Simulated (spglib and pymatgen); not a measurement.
Space group Amm2 (No. 38); a = 8.610 Å, b = 3.951 Å, c = 12.658 Å, α = β = γ = 90.00°

```tsv
atom	site	symmetry	x	y	z
Ce	4c	.m.	0.2392	0.0000	0.6876
Ce	2b	mm2	0.5000	0.5000	0.5111
Ce	2a	mm2	0.0000	0.0000	0.9975
Se	4c	.m.	0.3323	0.0000	0.3638
Se	2a	mm2	0.0000	0.0000	0.3068
O	2a	mm2	0.0000	0.0000	0.5877
O	4c	.m.	0.2468	0.0000	0.0896
O	2b	mm2	0.5000	0.5000	0.1171
```

Q: What layers does a cut along (110) meet, and what is the surface unit cell?

A: Surface mesh 9.473 Å × 12.658 Å, angle 90.0°, area 119.91 Å². The stacking repeats (up to a lateral shift) every 1.795 Å. Layers (atoms within 0.1 Å grouped), per mesh:

| layer | height (Å) | atoms | gap to next (Å) |
|---|---|---|---|
| 1 | 0.00 | Ce2 O2 Se | 0.60 |
| 2 | 0.60 | Se | 0.30 |
| 3 | 0.90 | Ce2 O2 | 0.30 |
| 4 | 1.19 | Se | 0.60 |

Coordinates from mp-552177 of the Materials Project (computed, not measured). Analysis: spglib and pymatgen, 0.01 Å.
